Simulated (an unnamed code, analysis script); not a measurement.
**Fixed-spin-moment curve of MnSb**

Is MnSb magnetic, nearly magnetic or plainly paramagnetic? E(M) and M(B) tell.

Calculated with the unnamed code; PBE, PAW set soft_2.

Most raw output is cut from this account.

The database entry behind the starting cell differs from later determinations by our own check (a about 0.5 % long), so it need not match the best structure at ambient conditions.

### 1. Starting point

The structure is hexagonal, space group P6_3/mmc (No. 194). Conventional cell: a = 4.150 Å, b = 4.150 Å, c = 5.780 Å, α = 90.00°, β = 90.00°, γ = 120.00°. Nearest to Mn lie 6 Sb at 2.80 Å and 2 Mn at 2.89 Å. Nearest to Sb lie 6 Mn at 2.80 Å. Farther neighbours are not listed.

The cell of this run holds 4 atoms, 2 of them with a starting moment; values «a cell» refer to the cell of the run in question.

### 2. The collinear state

The work starts on two spin channels, which tell the size of the moments.

Input file input.yaml:

```yaml
crystal:
  lattice:
    - [4.15, 0.0, 0.0]
    - [-2.075, 3.5940054257, 0.0]
    - [0.0, 0.0, 5.78]
  atoms:
    - { symbol: Mn, position: [0.0, 0.0, 0.0], spin: 3.5 }
    - { symbol: Mn, position: [0.0, 0.0, 0.5], spin: 3.5 }
    - { symbol: Sb, position: [0.3333333333, 0.6666666667, 0.25] }
    - { symbol: Sb, position: [0.6666666667, 0.3333333333, 0.75] }
magnetization:
  spin_polarized: true
kpoints:
  mp_grid: { grid: [10, 10, 6] }
hamiltonian:
  xc: pbe
scf:
  occupations: { method: fermi_dirac, width: 0.05 }
  max_iter: 120
  convergence: { dr2_threshold: 1.0e-08 }
output:
  write_density: true
  write_potential: true
  elf: true
  volumetric_format: npy
```

On the command line:

```
dft run input.yaml --threads 1 --pin off --max-ram 2560MiB --backend cpu --events-out ev --progress --plain --runs-dir out
```

Elapsed: 31 s, on 1 thread of Arm Neoverse V2, shared host; peak memory 0.55 GiB.

Spin moment in the atom's sphere by atom:

```tsv
atom	spin moment in the atom's sphere (μB)
Mn1	3.44
Mn2	3.44
Sb3	-0.13
Sb4	-0.13
```

Tables count atoms from 1; parts of the log count from 0.

The run ends ferromagnetic on the main sites, with smaller opposed moments on others, with a net moment of 6.70 μB a cell. Only this order was typed.

Spin density in the ac plane at fractional y = 0.000, with atoms of Mn within 0.2 Å of it.

Ten even steps from '_' (0.0 e/Å³) to '@' (6.0 e/Å³), each cell a mean:
```
**==____________________..==
::..______________________..
____________________________
____________________________
____________________________
____________________________
____________________________
::..______________________..
%%==..__________________::++
@@++..__________________::**
==::____________________..--
____________________________
____________________________
____________________________
____________________________
____________________________
..__________________________
++--____________________..--
@@++..__________________::##
```
Columns run along a (4.1 Å), rows up along c (5.8 Å). Atoms in or near the plane, at fractional coordinates: Mn at (0.00, 0.00), Mn at (0.00, 0.50).

Valence density in the ac plane at fractional y = 0.000, with atoms of Mn within 0.2 Å of it. It is the smooth field of the valence electrons, not physical close to the nuclei.

Ten steps, logarithmic in the rise over the least value, from '0' (0 e/Å³) to '9' (25 e/Å³), each cell a mean:
```
98410000000268
65310000000146
22100000000012
10000000000000
00000001000000
10000000000001
32100000000013
76310000000146
98520000000268
98520000000269
87310000000257
44100000000124
11000000000011
00000000000000
00000000000000
21000000000011
54200000000134
87410000000258
98520000000279
```
Columns run along a (4.1 Å), rows up along c (5.8 Å). Atoms in or near the plane, at fractional coordinates: Mn at (0.00, 0.00), Mn at (0.00, 0.50).

ELF in the ac plane at fractional y = 0.000, with atoms of Mn within 0.2 Å of it. It is the smooth field of the valence electrons, not physical close to the nuclei.

Values, 19 rows by 14 columns, each cell a mean:
```
0.82 0.71 0.39 0.18 0.21 0.29 0.31 0.31 0.31 0.27 0.17 0.21 0.53 0.75
0.59 0.47 0.24 0.17 0.29 0.38 0.41 0.41 0.40 0.36 0.23 0.17 0.32 0.51
0.25 0.20 0.17 0.26 0.42 0.48 0.47 0.46 0.48 0.47 0.36 0.23 0.17 0.22
0.21 0.22 0.29 0.39 0.50 0.50 0.45 0.43 0.47 0.51 0.47 0.36 0.25 0.22
0.30 0.31 0.37 0.45 0.52 0.50 0.43 0.42 0.46 0.51 0.50 0.43 0.34 0.31
0.21 0.21 0.27 0.38 0.49 0.50 0.45 0.44 0.47 0.51 0.46 0.35 0.24 0.21
0.30 0.23 0.17 0.23 0.40 0.47 0.46 0.46 0.47 0.46 0.34 0.20 0.18 0.26
0.62 0.50 0.25 0.17 0.28 0.37 0.40 0.39 0.39 0.35 0.22 0.17 0.35 0.54
0.85 0.74 0.41 0.19 0.20 0.27 0.30 0.30 0.29 0.26 0.16 0.23 0.56 0.78
0.87 0.77 0.44 0.20 0.19 0.26 0.28 0.28 0.28 0.25 0.16 0.24 0.59 0.81
0.72 0.61 0.31 0.17 0.24 0.33 0.36 0.36 0.35 0.31 0.19 0.18 0.43 0.65
0.40 0.31 0.18 0.20 0.36 0.44 0.45 0.44 0.45 0.43 0.29 0.18 0.22 0.34
0.19 0.18 0.22 0.33 0.47 0.50 0.46 0.45 0.48 0.50 0.42 0.29 0.19 0.18
0.28 0.29 0.35 0.44 0.52 0.50 0.44 0.42 0.46 0.51 0.50 0.41 0.32 0.28
0.26 0.28 0.34 0.43 0.51 0.50 0.44 0.42 0.46 0.51 0.49 0.41 0.31 0.27
0.21 0.18 0.20 0.30 0.45 0.49 0.46 0.45 0.48 0.49 0.40 0.27 0.18 0.19
0.44 0.34 0.18 0.19 0.34 0.43 0.44 0.44 0.44 0.41 0.28 0.17 0.23 0.38
0.77 0.65 0.35 0.17 0.22 0.31 0.34 0.34 0.33 0.29 0.18 0.20 0.48 0.70
0.88 0.78 0.45 0.20 0.18 0.25 0.28 0.28 0.27 0.24 0.16 0.24 0.60 0.82
```
Columns run along a (4.1 Å), rows up along c (5.8 Å). Atoms in or near the plane, at fractional coordinates: Mn at (0.00, 0.00), Mn at (0.00, 0.50).

### 3. Mesh refined

Levels at the Fermi energy are partly filled, so moments and energy differences can hang on the k-mesh, and the state is solved again on a denser one.

input.yaml, the sections that differ from step 2:

```yaml
crystal:
  lattice:
    - [4.15, 0.0, 0.0]
    - [-2.075, 3.5940054257, 0.0]
    - [0.0, 0.0, 5.78]
  atoms:
    - { symbol: Mn, position: [0.0, 0.0, 0.0], spin: 3.44 }
    - { symbol: Mn, position: [0.0, 0.0, 0.5], spin: 3.44 }
    - { symbol: Sb, position: [0.3333333333, 0.6666666667, 0.25] }
    - { symbol: Sb, position: [0.6666666667, 0.3333333333, 0.75] }
kpoints:
  mp_grid: { grid: [11, 11, 7] }
basis:
  ecutwfc: 420.0
checkpoint:
  read: start
  write: ck
  compress: false
  write_wavefunctions: false
  write_every: 100000
# magnetization, hamiltonian, scf: as in step 2
# output: removed
```

On the command line:

```
dft run input.yaml --threads 2 --pin off --max-ram 5120MiB --backend cpu --events-out ev --progress --plain --runs-dir out
```

Run time: 9.6 s. Hardware: 2 threads; peak memory 0.57 GiB; 19 s of CPU time.

Spin moment in the atom's sphere by atom:

```tsv
atom	spin moment in the atom's sphere (μB)
Mn1	3.45
Mn2	3.45
Sb3	-0.12
Sb4	-0.12
```

The run ends ferromagnetic on the main sites, with smaller opposed moments on others, with a net moment of 6.74 μB a cell, against 6.70 μB on the first mesh.

### 4. Without spin

The state without spin is the zero of E(M).

input.yaml, the sections that differ from step 3:

```yaml
crystal:
  lattice:
    - [4.15, 0.0, 0.0]
    - [-2.075, 3.5940054257, 0.0]
    - [0.0, 0.0, 5.78]
  atoms:
    - { symbol: Mn, position: [0.0, 0.0, 0.0] }
    - { symbol: Mn, position: [0.0, 0.0, 0.5] }
    - { symbol: Sb, position: [0.3333333333, 0.6666666667, 0.25] }
    - { symbol: Sb, position: [0.6666666667, 0.3333333333, 0.75] }
# kpoints, hamiltonian, scf, basis: as in step 3
# magnetization: removed
# checkpoint: removed
```

On the command line:

```
dft run input.yaml --threads 1 --pin off --max-ram 2560MiB --backend cpu --events-out ev --progress --plain --runs-dir out
```

It took 7.5 s on 1 thread; peak memory 0.41 GiB.

The free collinear run lies 2002 meV below it.

### 5. Without spin, levels printed

Changes to input.yaml since step 4:

```diff
@@ -20 +20,3 @@
   ecutwfc: 420.0
+output:
+  eigenvalues: true
```

Wall time 7.8 s (1 thread); peak memory 0.41 GiB.

### 6. Total moment fixed at 0.973 μB

Two Fermi levels, one a spin, hold the total moment exactly, which reaches states that a free run would leave.

input.yaml, the sections that differ from step 5:

```yaml
crystal:
  lattice:
    - [4.15, 0.0, 0.0]
    - [-2.075, 3.5940054257, 0.0]
    - [0.0, 0.0, 5.78]
  atoms:
    - { symbol: Mn, position: [0.0, 0.0, 0.0], spin: 0.4865 }
    - { symbol: Mn, position: [0.0, 0.0, 0.5], spin: 0.4865 }
    - { symbol: Sb, position: [0.3333333333, 0.6666666667, 0.25] }
    - { symbol: Sb, position: [0.6666666667, 0.3333333333, 0.75] }
magnetization:
  spin_polarized: true
  initial_magnetization: 0.973
  spin_locking: { lock_magnetization: hard }
# kpoints, hamiltonian, scf, basis: as in step 5
# output: removed
```

Wall time 5.8 min (1 thread); peak memory 1.7 GiB.

The energy is -1712 meV from the state without spin, and the largest site carries 3.66 μB, while atom no. 2 (Mn) stands against the total with -2.9 μB.

### 7. Total moment fixed at 1.946 μB

input.yaml, the sections that differ from step 6:

```yaml
crystal:
  lattice:
    - [4.15, 0.0, 0.0]
    - [-2.075, 3.5940054257, 0.0]
    - [0.0, 0.0, 5.78]
  atoms:
    - { symbol: Mn, position: [0.0, 0.0, 0.0], spin: 0.973 }
    - { symbol: Mn, position: [0.0, 0.0, 0.5], spin: 0.973 }
    - { symbol: Sb, position: [0.3333333333, 0.6666666667, 0.25] }
    - { symbol: Sb, position: [0.6666666667, 0.3333333333, 0.75] }
magnetization:
  spin_polarized: true
  initial_magnetization: 1.946
  spin_locking: { lock_magnetization: hard }
# kpoints, hamiltonian, scf, basis: as in step 6
```

It took 6.3 min on 1 thread; peak memory 1.8 GiB.

The energy is -1502 meV from the state without spin, and the largest site carries 3.76 μB, while atom no. 2 (Mn) stands against the total with -2.1 μB.

### 8. Total moment fixed at 4.865 μB

input.yaml, the sections that differ from step 7:

```yaml
crystal:
  lattice:
    - [4.15, 0.0, 0.0]
    - [-2.075, 3.5940054257, 0.0]
    - [0.0, 0.0, 5.78]
  atoms:
    - { symbol: Mn, position: [0.0, 0.0, 0.0], spin: 2.4325 }
    - { symbol: Mn, position: [0.0, 0.0, 0.5], spin: 2.4325 }
    - { symbol: Sb, position: [0.3333333333, 0.6666666667, 0.25] }
    - { symbol: Sb, position: [0.6666666667, 0.3333333333, 0.75] }
magnetization:
  spin_polarized: true
  initial_magnetization: 4.865
  spin_locking: { lock_magnetization: hard }
# kpoints, hamiltonian, scf, basis: as in step 7
```

It took 30 s on 1 thread; peak memory 0.56 GiB.

The energy is -1565 meV from the state without spin, and the largest site carries 2.68 μB, while atom no. 3 (Sb) stands against the total with -0.17 μB.

### 9. Total moment fixed at 8.758 μB

input.yaml, the sections that differ from step 8:

```yaml
crystal:
  lattice:
    - [4.15, 0.0, 0.0]
    - [-2.075, 3.5940054257, 0.0]
    - [0.0, 0.0, 5.78]
  atoms:
    - { symbol: Mn, position: [0.0, 0.0, 0.0], spin: 4.379 }
    - { symbol: Mn, position: [0.0, 0.0, 0.5], spin: 4.379 }
    - { symbol: Sb, position: [0.3333333333, 0.6666666667, 0.25] }
    - { symbol: Sb, position: [0.6666666667, 0.3333333333, 0.75] }
magnetization:
  spin_polarized: true
  initial_magnetization: 8.758
  spin_locking: { lock_magnetization: hard }
# kpoints, hamiltonian, scf, basis: as in step 8
```

Run time: 29 s. Hardware: 1 thread; peak memory 0.57 GiB.

The energy is -1086 meV from the state without spin, and the largest site carries 3.99 μB.

The other 5 runs of this kind were made alike; their results stand in the table below.

### 10. No field, tight threshold

A field gives a second route to the same curve. A thousand tesla shift each spin by 58 meV, and the threshold is tightened so that small induced moments are resolved.

Input file input.yaml:

```yaml
crystal:
  lattice:
    - [4.15, 0.0, 0.0]
    - [-2.075, 3.5940054257, 0.0]
    - [0.0, 0.0, 5.78]
  atoms:
    - { symbol: Mn, position: [0.0, 0.0, 0.0], spin: 3.45 }
    - { symbol: Mn, position: [0.0, 0.0, 0.5], spin: 3.45 }
    - { symbol: Sb, position: [0.3333333333, 0.6666666667, 0.25] }
    - { symbol: Sb, position: [0.6666666667, 0.3333333333, 0.75] }
magnetization:
  spin_polarized: true
kpoints:
  mp_grid: { grid: [11, 11, 7] }
hamiltonian:
  xc: pbe
scf:
  occupations: { method: fermi_dirac, width: 0.05 }
  max_iter: 120
  convergence: { dr2_threshold: 1.0e-10 }
basis:
  ecutwfc: 420.0
```

Wall time 35 s (1 thread); peak memory 0.58 GiB.

The net moment is 6.74 μB a cell.

### 11. Field of 1500 T

Changes to input.yaml since step 10:

```diff
@@ -12,2 +12,3 @@
   spin_polarized: true
+  magnetic_field: 1500.0
 kpoints:
```

The job ended after 29 s (1 thread; peak memory 0.56 GiB).

The net moment is 6.94 μB a cell.

2 more runs differ from these in the same keys alone and are tabled below.

### 12. The curves

Table of energy less the state without spin by total moment:

```tsv
total moment (μB/cell)	energy less the state without spin (meV/cell)
0.00	0
0.97	-1712
1.95	-1502
2.92	-1170
3.89	-1186
4.87	-1565
5.84	-1874
6.81	-2001
7.79	-1771
8.76	-1086
```

The field that holds a moment is half the difference of the two Fermi levels over μB.

Field that holds the moment against total moment:

```tsv
total moment (μB/cell)	field that holds the moment (T)
0.97	2586
1.95	4172
2.92	6788
3.89	-7162
4.87	-6232
5.84	-4420
6.81	483
7.79	7880
8.76	15788
```

Site moments:

```tsv
total (μB)	Mn no. 1 (μB)	Mn no. 2 (μB)	Sb no. 3 (μB)	Sb no. 4 (μB)
0.973	3.658	-2.936	0.0468	0.0468
1.946	3.757	-2.113	0.0416	0.0416
2.919	-0.9806	3.726	-0.0016	-0.0016
3.892	2.21	2.21	-0.1684	-0.1684
4.865	2.677	2.677	-0.1734	-0.1734
5.838	3.119	3.119	-0.1656	-0.1656
6.811	3.47	3.47	-0.1194	-0.1194
7.785	3.76	3.76	-0.0458	-0.0458
8.758	3.992	3.992	0.0533	0.0533
```

Total moment against field:

```tsv
field (T)	total moment (μB/cell)
0	6.74
300	6.78
600	6.83
1500	6.94
```

The curve does not join the state without spin smoothly (the slope dE/dM at the first moment does not lead to it, since local moments or a jump lie between), so that state is only the zero of energy, and no Stoner or Landau analysis is made.

### 13. Results

```
state of the free run                              : ferromagnetic
net moment of the free run                         : 6.74 μB
energy of the free run from the state without spin : -2002 meV a cell
lowest of the fixed moments tried                  : M = 6.811 μB, -2001 meV
dM/dB between 0 and 300 T                          : 0.158 μB a cell per 1000 T
```

At this level the system is magnetic: the free run keeps 3.45 μB on the largest site. No other order was typed. The free run, at 6.74 μB, lies 2002 meV under the state without spin and so below every fixed moment tried: the minimum falls between two of them. Among the fixed moments, E(M) falls 2001 meV below the state without spin and is lowest near 6.811 μB on this grid. The field acts on spins alone. The 13 fixed-moment and field runs took 25 min of wall time, added up. Energies are free energies at a smearing of 0.05 eV, and with partly filled levels differences shift, at times strongly, as the smearing goes to zero.

[Logs and program files are shortened in this print: banners, set-up blocks, solver, clock and traceback lines can be left out without a mark of their own.]

[Logs are printed without paths, hosts, clocks, repeated set-up lines and the standing remarks that a program may print on its own settings, such as how far it seeks lower states.]

[Hosts, paths, dates, database ids (printed as entryN), source tags and the programs' standing remarks are cut or masked in the printed files.]
